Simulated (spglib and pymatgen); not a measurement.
```yaml
crystal:
  lattice:
    - [3.94739, 0.00000, 0.00000]
    - [0.00000, 3.94739, 0.00000]
    - [0.00000, 0.00000, 9.74093]
  atoms:
    - { symbol: Yb, position: [0.00000, 0.00000, 0.00000] }
    - { symbol: Bi, position: [0.50000, 0.50000, 0.75107] }
    - { symbol: Bi, position: [0.50000, 0.50000, 0.24893] }
    - { symbol: I, position: [0.00000, 0.00000, 0.50000] }
    - { symbol: O, position: [0.50000, 0.00000, 0.85600] }
    - { symbol: O, position: [0.50000, 0.00000, 0.14400] }
    - { symbol: O, position: [0.00000, 0.50000, 0.85600] }
    - { symbol: O, position: [0.00000, 0.50000, 0.14400] }
```

Q: Compute the reciprocal basis b1, b2, b3 (a_i·b_j = 2π δ_ij).

A: rows in 1/Å:
```
1.5917  0.0000  0.0000
0.0000  1.5917  0.0000
0.0000  0.0000  0.6450
```

Zone volume 1.634 Å⁻³.

Q: How many irreducible k-points remain of a Γ-centred 8×8×4 mesh, with time reversal?

A: 45 of 256.

Coordinates from mp-628599 of the Materials Project (computed, not measured). (spglib and pymatgen; tolerance 0.01 Å.)
